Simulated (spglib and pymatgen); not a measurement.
KGeBiS$_{4}$: one structure

Here is the system:

```
CELL_PARAMETERS angstrom
      6.64028     0.00000     0.00000
      0.00000     6.84425     0.00000
     -5.17530     0.00000    16.53674
ATOMIC_POSITIONS crystal
  K  0.27196 0.75283 0.53421
  K  0.72804 0.24717 0.46579
  K  0.72804 0.25283 0.96579
  K  0.27196 0.74717 0.03421
  Ge 0.21178 0.23464 0.65647
  Ge 0.78822 0.76536 0.34353
  Ge 0.78822 0.73464 0.84353
  Ge 0.21178 0.26536 0.15647
  Bi 0.23707 0.80955 0.78086
  Bi 0.76293 0.19045 0.21914
  Bi 0.76293 0.30955 0.71914
  Bi 0.23707 0.69045 0.28086
  S  0.99165 0.99669 0.85817
  S  0.00835 0.00331 0.14183
  S  0.00835 0.49669 0.64183
  S  0.99165 0.50331 0.35817
  S  0.42375 0.25830 0.58065
  S  0.57625 0.74170 0.41935
  S  0.57625 0.75830 0.91935
  S  0.42375 0.24170 0.08065
  S  0.01293 0.49152 0.86898
  S  0.98707 0.50848 0.13102
  S  0.98707 0.99152 0.63102
  S  0.01293 0.00848 0.36898
  S  0.41146 0.17621 0.78356
  S  0.58854 0.82379 0.21644
  S  0.58854 0.67621 0.71644
  S  0.41146 0.32379 0.28356
```

Question: Reduce this cell to its standard setting and name the space group.

Answer: Monoclinic, point group 2/m, Pearson symbol mP28; the primitive cell holds 28 atoms. Sites, in one of the equivalent choices of origin:

Space group P2₁/c (No. 14); a = 6.6403 Å, b = 6.8442 Å, c = 17.3277 Å, α = 90.00°, β = 107.38°, γ = 90.00°

```csv
atom,site,symmetry,x,y,z
K,4e,1,0.2720,0.7472,0.0342
Ge,4e,1,0.2118,0.2654,0.1565
Bi,4e,1,0.7629,0.1905,0.2191
S,4e,1,0.0083,0.0033,0.1418
S,4e,1,0.4238,0.2417,0.0806
S,4e,1,0.0129,0.0085,0.3690
S,4e,1,0.4115,0.3238,0.2836
```

Structure: Materials Project mp-866646, relaxed with DFT. By spglib and pymatgen, symprec 0.01 Å.
